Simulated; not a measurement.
**The Al2Se2 bilayer (AB) between two gates**

Aim: screening and gap of the neutral Al2Se2 bilayer (AB) between oppositely charged gates.

Main program and level: unnamed code; plane-wave DFT, PBE-D3(BJ), built-in PAW, in the first sound run; inputs show where later runs differ.

Report form: the programs' logs are mostly left out.

### Step 1. Set-up

The cell holds 8 atoms: 4 Se and 4 Al. Cell: a = 3.806 Å, b = 3.806 Å, c = 55.381 Å, α = 90.0°, β = 90.0°, γ = 120.0°. Regions: layer 1: Al2Se2, 4 atoms (2 Se and 2 Al); layer 2: Al2Se2, 4 atoms (2 Se and 2 Al). Vacuum lies along c.

Structure file:

```cif
data_structure
_symmetry_space_group_name_H-M 'P 1'
_symmetry_Int_Tables_number 1
_cell_length_a 3.8064
_cell_length_b 3.8064
_cell_length_c 55.3808
_cell_angle_alpha 90.000
_cell_angle_beta 90.000
_cell_angle_gamma 120.000
_cell_volume 694.89
loop_
_atom_site_label
_atom_site_type_symbol
_atom_site_fract_x
_atom_site_fract_y
_atom_site_fract_z
_atom_site_occupancy
Se1 Se 0.33333 0.66667 0.39003 1
Al2 Al 0.00000 0.00000 0.40917 1
Al3 Al 0.00000 0.00000 0.45287 1
Se4 Se 0.33333 0.66667 0.47201 1
Se5 Se 0.66667 0.33333 0.52799 1
Al6 Al 0.33333 0.66667 0.54713 1
Al7 Al 0.33333 0.66667 0.59083 1
Se8 Se 0.66667 0.33333 0.60997 1
```

### Step 2. Relaxing the slab

The starting cell is a guess, so the in-plane lattice and the atoms are relaxed first, with the slab cut off from its images along the normal.

Contents of input.yaml:

```yaml
crystal:
  lattice:
    - [3.8064, 0.0, 0.0]
    - [-1.9032, 3.296439097, 0.0]
    - [0.0, 0.0, 55.3808295053]
  atoms:
    - { symbol: Se, position: [0.3333333333, 0.6666666667, 0.3900266607] }
    - { symbol: Al, position: [0.0, 0.0, 0.4091706025] }
    - { symbol: Al, position: [0.0, 0.0, 0.452868034] }
    - { symbol: Se, position: [0.3333333333, 0.6666666667, 0.4720119757] }
    - { symbol: Se, position: [0.6666666667, 0.3333333333, 0.5279880243] }
    - { symbol: Al, position: [0.3333333333, 0.6666666667, 0.547131966] }
    - { symbol: Al, position: [0.3333333333, 0.6666666667, 0.5908293975] }
    - { symbol: Se, position: [0.6666666667, 0.3333333333, 0.6099733393] }
  periodic: [true, true, false]
kpoints:
  mp_grid: { grid: [12, 12, 1] }
hamiltonian:
  xc: pbe
  dispersion: d3bj
scf:
  occupations: { method: fermi_dirac, width: 0.05 }
  convergence: { dr2_threshold: 1.0e-09 }
relax:
  f_tol: 0.004
  max_steps: 90
  cell: {}
output:
  write_potential: true
  write_density: true
  volumetric_format: npy
```

On the command line:

```
$ dft run input.yaml --threads 4 --pin off --max-ram 8192MiB --backend cpu --events-out ev --progress --plain --runs-dir out
```

The job ended after 3.3 min (4 threads of Intel Xeon at 2.50GHz (Skylake/Cascade Lake), shared host; peak memory 1.4 GiB).

Step by step:

```
step  energy less that of the first step (eV)  largest force component (eV/Å)  volume (Å³)
   1                                   0.0000                          0.6080       694.89
   2                                  -0.2365                          0.3048       676.08
   3                                  -0.2919                          0.1675       674.10
   4                                  -0.2974                          0.0134       667.81
   5                                  -0.2977                          0.0059       668.52
   6                                  -0.2977                          0.0004       668.22
  7*                                  -0.2968                          0.0004       668.22
```

Relaxation steps marked * repeat the geometry before them on a plane-wave basis chosen anew for their cell, so energy and pressure can jump there.

Forces are held to the 6 operations that the run works with; a distortion that breaks them can't arise in this run.

```
cell as run  before  after  change
      a (Å)   3.806  3.733  -1.9 %
      b (Å)   3.806  3.733  -1.9 %
```

The atoms that moved most (Å, along periodic axes as changes of fractional coordinates times the final cell, across vacuum about the mean position):

```
atom     dx     dy      dz  length
 Se1  0.000  0.000  -0.439   0.439
 Se8  0.000  0.000   0.439   0.439
 Al2  0.000  0.000  -0.324   0.324
 Al7  0.000  0.000   0.324   0.324
 Al6  0.000  0.000   0.181   0.181
 Al3  0.000  0.000  -0.181   0.181
 Se4  0.000  0.000  -0.069   0.069
 Se5  0.000  0.000   0.069   0.069
```

The lattice constant a goes from 3.806 to 3.733 Å.

### Step 3. Gated layer, displacement field 0, start network

The slab is cut off from its images along the normal. Two sheets of opposite charge stand for the gates, so the stack stays neutral in a displacement field; barriers ahead of the sheets keep electrons from leaking to them. The uncharged case sets the zero.

The cell differs from the one that the last finished run ended in (c 55.381 → 55.258 Å).

Contents of input.yaml:

```yaml
crystal:
  lattice:
    - [3.7326293787, 0.0, 0.0]
    - [-1.8663146894, 3.2325518649, 0.0]
    - [0.0, 0.0, 55.2579597996]
  atoms:
    - { symbol: Se, position: [0.3333333333, 0.6666666667, 0.3818454405] }
    - { symbol: Al, position: [0.0, 0.0, 0.4031025194] }
    - { symbol: Al, position: [0.0, 0.0, 0.4494952598] }
    - { symbol: Se, position: [0.3333333333, 0.6666666667, 0.470704292] }
    - { symbol: Se, position: [0.6666666667, 0.3333333333, 0.5292955922] }
    - { symbol: Al, position: [0.3333333333, 0.6666666667, 0.5505100226] }
    - { symbol: Al, position: [0.3333333333, 0.6666666667, 0.5968976446] }
    - { symbol: Se, position: [0.6666666667, 0.3333333333, 0.6181545595] }
  periodic: [true, true, false]
  symmetry: { detect: true }
kpoints:
  mp_grid: { grid: [24, 24, 1] }
  band_path:
    path: [[0, 0, 0], [0.5, 0, 0], [0.33333333, 0.33333333, 0], [0, 0, 0]]
    npoints: 16
hamiltonian:
  xc: pbe
  dispersion: d3bj
scf:
  occupations: { method: fermi_dirac, width: 0.02585 }
  convergence: { dr2_threshold: 1.0e-10 }
output:
  forces: true
  eigenvalues: true
  dos: { projected: true, e_range: [-3, 3], de: 0.01 }
  write_potential: true
  write_density: true
  volumetric_format: npy
  elf: true
external_charges:
  - { charge: 0, barrier: 10, axis: 3, height: 37.658, sigma: 0.25 }
  - { charge: 0, barrier: 10, axis: 3, height: 17.6, sigma: 0.25 }
```

It took 2.7 min on 4 threads; peak memory 2.1 GiB; 10 min of CPU time.

This step gave:

| Item | Value |
| --- | --- |
| gap on the k-mesh | 1.645 eV |
| gap along the path | 1.645 eV |
| smallest direct gap along the path | 2.513 eV |
| gap, the smaller of path and mesh | 1.645 eV |
| potential beyond the upper barrier and gate, less the barrier, from the Fermi level | 4.697 eV |

The electron's electrostatic potential energy less the Fermi level oscillates, so the rows of the table below give means over windows of 2 Å about each position, cut where the curve ends. Its maxima inside the range that stand out by 2 % of the span (Å: eV): 23.6: -1.18, 27.6: 1.40, 31.7: -1.18. Its minima: 21.7: -4.28, 25.3: -4.30, 29.9: -4.31, 33.6: -4.28.

Running mean over a fixed 2.5 Å (it still follows the layers) of the planar mean; beyond a gate it holds the 10 eV model barrier. Electron's electrostatic potential energy less the Fermi level against z; means over each step:

```
z (Å)  electron's electrostatic potential energy less the Fermi level (eV)
    4                                                                 14.7
    6                                                                 14.7
    8                                                                 14.7
   10                                                                 14.7
   12                                                                 14.7
   14                                                                 14.7
   16                                                                 14.2
   18                                                                 8.10
   20                                                                 1.04
   22                                                                -3.37
   24                                                                -1.96
   26                                                                -2.71
   28                                                                0.359
   30                                                                -3.45
   32                                                                -1.82
   34                                                                -2.94
   36                                                                 3.64
   38                                                                 11.0
   40                                                                 14.7
   42                                                                 14.7
   44                                                                 14.7
   46                                                                 14.7
   48                                                                 14.7
   50                                                                 14.7
```

The density of states has structure finer than the step of the table below, so its rows give means over 0.1 eV, whole bins alone (the curve runs from -3 to 2.79 eV). Peaks (eV: height): -2.91: 11.3, -2.74: 12.5, -2.61: 11.3, -2.04: 10.6, -1.29: 10.2, -0.85: 11.4, 1.21: 5.88.

The density of states by energy, zero at the Fermi level of the run, which the smearing sets inside the gap; means over each step:

energy (eV), density of states (states/eV a cell) and a bar:
```
     -2.9        9.9 #############################
     -2.8        9.3 ###########################
     -2.7       10.2 ##############################
     -2.6        7.8 #######################
     -2.5        3.4 ##########
     -2.4        3.2 #########
     -2.3        2.9 #########
     -2.2        2.8 ########
     -2.1        4.8 ##############
     -2.0        8.5 #########################
     -1.9        5.4 ################
     -1.8        3.7 ###########
     -1.7        2.5 #######
     -1.6        2.4 #######
     -1.5        2.8 ########
     -1.4        3.8 ###########
     -1.3        6.7 ####################
     -1.2        1.2 ###
     -1.1        1.2 ###
     -1.0        1.4 ####
     -0.9        3.1 #########
     -0.8        1.1 ###
     -0.7        0.0 
     -0.6        0.0 
     -0.5        0.0 
     -0.4        0.0 
     -0.3        0.0 
     -0.2        0.0 
     -0.1        0.0 
      0.0        0.0 
      0.1        0.0 
      0.2        0.0 
      0.3        0.0 
      0.4        0.0 
      0.5        0.0 
      0.6        0.0 
      0.7        0.0 
      0.8        0.4 #
      0.9        1.3 ####
      1.0        2.9 #########
      1.1        3.8 ###########
      1.2        5.2 ###############
      1.3        3.5 ##########
      1.4        2.6 ########
      1.5        2.2 ######
      1.6        1.9 #####
      1.7        1.7 #####
      1.8        1.6 #####
      1.9        1.5 ####
      2.0        1.7 #####
      2.1        2.3 #######
      2.2        2.6 ########
      2.3        2.7 ########
      2.4        2.8 ########
      2.5        3.0 #########
      2.6        3.5 ##########
      2.7        3.9 ###########
```

Projected DOS per atom over height of the atomic layer and energy from the Fermi level. Layers: Se Al Al Se Se Al Al Se from below.

Values in states/eV, 22 rows by 8 columns, each cell a mean:
```
0.26 0.66 0.68 0.27 0.26 0.65 0.62 0.25
0.18 0.46 0.45 0.18 0.18 0.44 0.44 0.18
0.15 0.37 0.36 0.14 0.16 0.39 0.41 0.17
0.10 0.25 0.24 0.10 0.10 0.25 0.26 0.10
0.14 0.29 0.28 0.14 0.14 0.29 0.29 0.14
0.27 0.45 0.45 0.27 0.28 0.46 0.46 0.28
0.34 0.52 0.54 0.34 0.33 0.53 0.49 0.33
0.06 0.08 0.11 0.06 0.06 0.10 0.08 0.06
0.00 0.00 0.00 0.00 0.00 0.00 0.00 0.00
0.00 0.00 0.00 0.00 0.00 0.00 0.00 0.00
0.00 0.00 0.00 0.00 0.00 0.00 0.00 0.00
0.00 0.00 0.00 0.00 0.00 0.00 0.00 0.00
0.00 0.00 0.00 0.00 0.00 0.00 0.00 0.00
0.15 0.07 0.07 0.18 0.18 0.07 0.07 0.15
0.19 0.12 0.13 0.26 0.25 0.13 0.12 0.18
0.62 0.37 0.40 0.56 0.56 0.40 0.36 0.62
0.33 0.32 0.33 0.33 0.33 0.33 0.32 0.34
0.58 0.47 0.46 0.49 0.48 0.46 0.46 0.58
0.80 0.59 0.60 0.82 0.80 0.62 0.62 0.85
0.64 0.12 0.11 0.63 0.63 0.11 0.12 0.64
1.58 0.25 0.34 1.67 1.74 0.32 0.24 1.43
2.06 0.41 0.40 1.81 1.79 0.39 0.41 2.12
```
Columns: height of the atomic layer (Å) from 21.1 to 34.2 (not evenly spaced); rows upwards: energy from the Fermi level (eV) from -2.98 to 2.77.

The electronic bands at the labelled points (eV, zero at the Fermi level of the run, which the smearing sets inside the gap):

```
  point  band 35  band 36  band 37  band 38  band 39  band 40  band 41  band 42
      Γ    -1.76    -1.76    -1.61    -0.89     1.76     2.15     2.52     2.56
halfway    -2.42    -2.36    -1.30    -1.03     1.77     1.92     2.74     2.82
      M    -2.84    -2.77    -2.14    -2.05     0.80     0.96     1.97     2.06
halfway    -2.82    -2.63    -2.05    -2.03     1.18     1.22     2.63     2.86
      K    -2.65    -2.62    -2.10    -2.05     0.91     0.93     2.90     3.06
halfway    -2.97    -2.93    -1.27    -1.11     2.20     2.26     3.27     3.44
      Γ    -1.76    -1.76    -1.61    -0.89     1.76     2.15     2.52     2.56
```

Electrostatic potential energy in the ca plane at fractional y = 0.667, with atoms of Se and Al within 0.2 Å of it. With pseudopotentials it is smooth inside the atoms' cores, unlike the true potential.

Ten even steps from '0' (-23 eV) to '9' (10 eV), each cell a mean:
```
99999999999876666666655444565544455666666554
99999999999876666666654434555543455666666543
99999999999876666666555444565544455666666554
99999999999876666665334555666555443456666655
99999999999877666641001456666665300025666665
99999999999877666620220156666664012104666664
99999999999877666510330156666664023203666654
99999999999877666630110256666664002104666664
99999999999877666652001456666655300035666665
99999999999876666665444555566555444456666655
```
Columns run along c (16.0 Å, from fractional 0.25 to 0.54 of the cell; values clipped at the 3rd and 97th percentile), rows up along a (3.7 Å). Atoms in or near the plane, at fractional coordinates: Se at (0.38, 0.33), Se at (0.47, 0.33).

ELF in the ca plane at fractional y = 0.667, with atoms of Se and Al within 0.2 Å of it. It is the smooth field of the valence electrons, not physical close to the nuclei.

Values, 6 rows by 16 columns, each cell a mean:
```
0.00 0.00 0.00 0.00 0.00 0.01 0.08 0.26 0.37 0.48 0.57 0.35 0.31 0.09 0.27 0.69
0.00 0.00 0.00 0.00 0.00 0.03 0.20 0.43 0.49 0.43 0.50 0.45 0.47 0.20 0.22 0.66
0.00 0.00 0.00 0.00 0.02 0.25 0.71 0.76 0.71 0.24 0.19 0.63 0.76 0.67 0.10 0.40
0.00 0.00 0.00 0.00 0.04 0.44 0.85 0.46 0.64 0.19 0.10 0.61 0.41 0.83 0.16 0.15
0.00 0.00 0.00 0.00 0.03 0.41 0.83 0.59 0.68 0.20 0.11 0.63 0.55 0.81 0.13 0.19
0.00 0.00 0.00 0.00 0.01 0.16 0.59 0.74 0.70 0.30 0.28 0.61 0.75 0.55 0.11 0.51
```
Columns run along c (16.0 Å, from fractional 0.25 to 0.54 of the cell), rows up along a (3.7 Å). Atoms in or near the plane, at fractional coordinates: Se at (0.38, 0.33), Se at (0.47, 0.33).

Valence density in the ca plane at fractional y = 0.667, with atoms of Se and Al within 0.2 Å of it. It is the smooth field of the valence electrons, not physical close to the nuclei.

Ten steps, logarithmic in the rise over the least value, from '0' (0 e/Å³) to '9' (32 e/Å³), each cell a mean:
```
00000000000000000000000000000000000000000011
00000000000000000000000000000000000000000011
00000000000000000000011000000000110000000011
00000000000000000001111100000001111110000001
00000000000000000012442110000001234321000000
00000000000000000124785210000001268731000000
00000000000000000126996210000001379841000000
00000000000000000024774210000001257631000000
00000000000000000012332110000001223311000000
00000000000000000001111100000001111100000011
```
Columns run along c (16.0 Å, from fractional 0.25 to 0.54 of the cell), rows up along a (3.7 Å). Atoms in or near the plane, at fractional coordinates: Se at (0.38, 0.33), Se at (0.47, 0.33).

The gap, the smaller of path and mesh, is 1.645 eV.

### Step 4. Gated layer, displacement field 0.905 V/nm

Edit input.yaml of step 3 so:

```diff
@@ -30,3 +30,2 @@
   eigenvalues: true
-  dos: { projected: true, e_range: [-3, 3], de: 0.01 }
   write_potential: true
@@ -34,5 +33,6 @@
   volumetric_format: npy
-  elf: true
 external_charges:
   - { charge: 0, barrier: 10, axis: 3, height: 37.658, sigma: 0.25 }
+  - { charge: -0.006033, axis: 3, height: 39.158, sigma: 0.5 }
   - { charge: 0, barrier: 10, axis: 3, height: 17.6, sigma: 0.25 }
+  - { charge: 0.006033, axis: 3, height: 16.1, sigma: 0.5 }
```

Run time: 2.7 min. Hardware: 4 threads; peak memory 1.8 GiB.

This step gave:

```yaml
gap_on_the_k_mesh: 1.612 eV
gap_along_the_path: 1.612 eV
smallest_direct_gap_along_the_path: 2.472 eV
gap_the_smaller_of_path_and_mesh: 1.612 eV
potential_beyond_the_upper_barrier_and_gate_less_the_barrier_from_the_fermi_level: 5.143 eV
```

The electronic bands at the labelled points (eV, zero at the Fermi level of the run, which the smearing sets inside the gap):

```
  point  band 35  band 36  band 37  band 38  band 39  band 40  band 41  band 42
      Γ    -1.69    -1.69    -1.61    -0.88     1.76     2.17     2.48     2.61
halfway    -2.40    -2.31    -1.30    -1.00     1.75     1.95     2.72     2.86
      M    -2.80    -2.76    -2.14    -2.03     0.78     0.99     1.99     2.06
halfway    -2.82    -2.61    -2.08    -1.97     1.14     1.28     2.62     2.89
      K    -2.71    -2.54    -2.16    -1.98     0.88     0.98     2.89     3.05
halfway    -2.93    -2.90    -1.28    -1.08     2.17     2.31     3.26     3.44
      Γ    -1.69    -1.69    -1.61    -0.88     1.76     2.17     2.48     2.61
```

The gap, the smaller of path and mesh, is 1.612 eV.

### Step 5. Gated layer, displacement field 1.81 V/nm

Edit input.yaml of step 4 so:

```diff
@@ -35,4 +35,4 @@
   - { charge: 0, barrier: 10, axis: 3, height: 37.658, sigma: 0.25 }
-  - { charge: -0.006033, axis: 3, height: 39.158, sigma: 0.5 }
+  - { charge: -0.012066, axis: 3, height: 39.158, sigma: 0.5 }
   - { charge: 0, barrier: 10, axis: 3, height: 17.6, sigma: 0.25 }
-  - { charge: 0.006033, axis: 3, height: 16.1, sigma: 0.5 }
+  - { charge: 0.012066, axis: 3, height: 16.1, sigma: 0.5 }
```

Elapsed: 3 min, on 4 threads; peak memory 1.8 GiB; 12 min of CPU time.

The gap, the smaller of path and mesh, is 1.542 eV.

### Step 6. Gated layer, displacement field 2.71 V/nm

Edit input.yaml of step 5 so:

```diff
@@ -35,4 +35,4 @@
   - { charge: 0, barrier: 10, axis: 3, height: 37.658, sigma: 0.25 }
-  - { charge: -0.012066, axis: 3, height: 39.158, sigma: 0.5 }
+  - { charge: -0.018099, axis: 3, height: 39.158, sigma: 0.5 }
   - { charge: 0, barrier: 10, axis: 3, height: 17.6, sigma: 0.25 }
-  - { charge: 0.012066, axis: 3, height: 16.1, sigma: 0.5 }
+  - { charge: 0.018099, axis: 3, height: 16.1, sigma: 0.5 }
```

It took 3.1 min on 4 threads; peak memory 1.8 GiB; 12 min of CPU time.

Electronic bands along the path, in eV, zero at the Fermi level of the run, which the smearing sets inside the gap:

```
  point  band 35  band 36  band 37  band 38  band 39  band 40  band 41  band 42
      Γ    -1.62    -1.49    -1.49    -0.81     1.71     2.24     2.41     2.77
halfway    -2.31    -2.13    -1.36    -0.90     1.67     2.08     2.63     3.00
      M    -2.67    -2.62    -2.21    -1.89     0.70     1.12     1.90     2.18
halfway    -2.87    -2.50    -2.16    -1.82     1.04     1.43     2.56     2.95
      K    -2.81    -2.37    -2.26    -1.84     0.77     1.13     2.83     2.96
halfway    -2.86    -2.72    -1.36    -0.95     2.07     2.46     3.20     3.38
      Γ    -1.62    -1.49    -1.49    -0.81     1.71     2.24     2.41     2.77
```

The gap, the smaller of path and mesh, is 1.452 eV.

(Continued in part 2 of 2.)

[Logs are printed without paths, hosts, clocks, repeated set-up lines and the standing remarks that a program may print on its own settings, such as how far it seeks lower states.]

[Hosts, paths, dates, database ids (printed as entryN), source tags and the programs' standing remarks are cut or masked in the printed files.]

[Maps of the electrostatic potential energy from the program leave out the sawtooth potential of an applied field or a dipole correction, so their vacuum need not be flat; planar profiles and work functions include it.]

[The density of states shown here was stored with 400 of the rows of the run's finer table, so its peaks can read low, often by over a quarter, or be missed, and its means over a window can be off by a tenth or more.]
